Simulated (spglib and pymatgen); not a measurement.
PdCl2: trigonal, a = 13.1438 Å, b = 13.1438 Å, c = 8.9107 Å, α = 90.00°, β = 90.00°, γ = 120.00°.

Compute d for (-1 2 1) and (133) and their interplanar angle.

d(-1 2 1) = 5.289 Å, d(133) = 2.163 Å, angle between normals 33.9°; both lie in the zone [3 4 -5].

Give the spacings of the planes (332) and (-1 -1 3) and the angle between them.

d(332) = 1.966 Å, d(-1 -1 3) = 2.707 Å, angle between normals 88.1°; both lie in the zone [1 -1 0].

Give the spacings of the planes (331) and (2 3 -2) and the angle between them.

d(331) = 2.127 Å, d(2 3 -2) = 2.253 Å, angle between normals 44.6°; both lie in the zone [-9 8 3].

The structure is the DFT-relaxed one (GGA, GGA+U or r2SCAN) of Materials Project entry mp-29487. Worked out with spglib and pymatgen to 0.01 Å.
